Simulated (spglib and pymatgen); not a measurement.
**RbHO: a form to analyse**

This cell was written in a non-standard basis with a shifted origin.

```
CELL_PARAMETERS angstrom
     -0.14031     6.84258    -2.03881
     -4.67394    10.41585    -1.92607
      2.45800     3.07199     1.47775
ATOMIC_POSITIONS crystal
  H  0.07208 0.11986 0.00654
  H  0.07208 0.05536 0.57104
  O  0.07208 0.98940 0.47775
  O  0.07208 0.18582 0.78133
  Rb 0.07208 0.72582 0.76485
  Rb 0.07208 0.44940 0.54127
```

Q: Reduce this cell to its standard setting and name the space group.

A: Orthorhombic, point group mm2, Pearson symbol oS12; the primitive cell holds 6 atoms. Sites, in one of the equivalent choices of origin:

Space group Cmc2₁ (No. 36); a = 4.1178 Å, b = 10.7881 Å, c = 4.2027 Å, α = β = γ = 90.00°

| atom | site | symmetry | x | y | z |
|---|---|---|---|---|---|
| Rb | 4a | m.. | 0.0000 | 0.3618 | 0.2611 |
| H | 4a | m.. | 0.0000 | 0.0322 | 0.3968 |
| O | 4a | m.. | 0.0000 | 0.0982 | 0.2375 |

Coordinates from mp-626620 of the Materials Project (computed, not measured). Analysis: spglib and pymatgen, 0.01 Å.
